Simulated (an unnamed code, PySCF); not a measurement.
Gas-phase reaction (SMILES): Cl/C=C\Cl + 2 C (CH4) -> C=C (C2H4) [ethene] + 2 CCl (CH3Cl); bond separation energy.

Structures are relaxed separately at B3LYP-D3(BJ)/def2-TZVP in the unnamed code. Valence correlation only, unless marked. No spin-orbit coupling. No relativistic terms. CBS marks a two-point X^-3 extrapolation of the correlation energy; Hartree-Fock from the larger set. Thermal terms are rigid-rotor harmonic-oscillator values from B3LYP-D3(BJ) frequencies (PySCF) at 298.15 K and 1 atm. 1 Eh = 627.5095 kcal/mol.

| species | E, CCSD(T)/CBS(cc-pV(T+d)Z,cc-pV(Q+d)Z) (unnamed code) (Eh) | E, PBE-D3(BJ)/def2-TZVPD (unnamed code + dftd3) (Eh) | H - E (Eh) | G - E (Eh) |
|---|---|---|---|---|
| Cl/C=C\Cl | -996.82215 | -997.37769 | 0.03928 | 0.00641 |
| C (CH4) | -40.45816 | -40.46420 | 0.04840 | 0.02728 |
| C=C (C2H4) | -78.47456 | -78.50286 | 0.05494 | 0.03009 |
| CCl (CH3Cl) | -499.62640 | -499.89342 | 0.04161 | 0.01500 |

Work out ΔE and ΔH, ΔG, ΔS and the equilibrium constant at 298.15 K at the first level, then ΔH at the second.


1. ΔE = [(-78.47456) + 2×(-499.62640)] - [(-996.82215) + 2×(-40.45816)] = 0.01111 Eh = 7.0 kcal/mol at CCSD(T)/CBS(cc-pV(T+d)Z,cc-pV(Q+d)Z).
2. The terms H - E add up to 0.00208 Eh, so ΔH = (0.01111 + (0.00208))×627.5095 = 8.3 kcal/mol.
3. The terms G - E add up to -0.00088 Eh, so ΔG = 6.4 kcal/mol, and ΔS = (0.00208 - (-0.00088))×627509.5/298.15 = 6.2 cal/(mol K).
4. log10 K = -ΔG/(RT ln 10) = -4.7, with RT ln 10 = 1.3642 kcal/mol.
5. At PBE-D3(BJ)/def2-TZVPD the same steps give ΔE = 10.3 and ΔH = 11.6 kcal/mol, a shift of +3.3 from the first level.
6. Tabulated enthalpies of formation (Cl/C=C\Cl 1.1 kcal/mol, CRC Handbook; C (CH4) -17.8 kcal/mol, ATcT 1.112; C=C (C2H4) 12.6 kcal/mol, ATcT 1.112; CCl (CH3Cl) -19.7 kcal/mol, ATcT 1.112) give ΔH = 7.7, so the errors are +0.6 and +3.9 kcal/mol; the tables hold anharmonic motion, scalar relativity, which both levels lack, and core correlation, which the frozen-core level lacks. G2/97 and CRC values are older and not checked against later work.
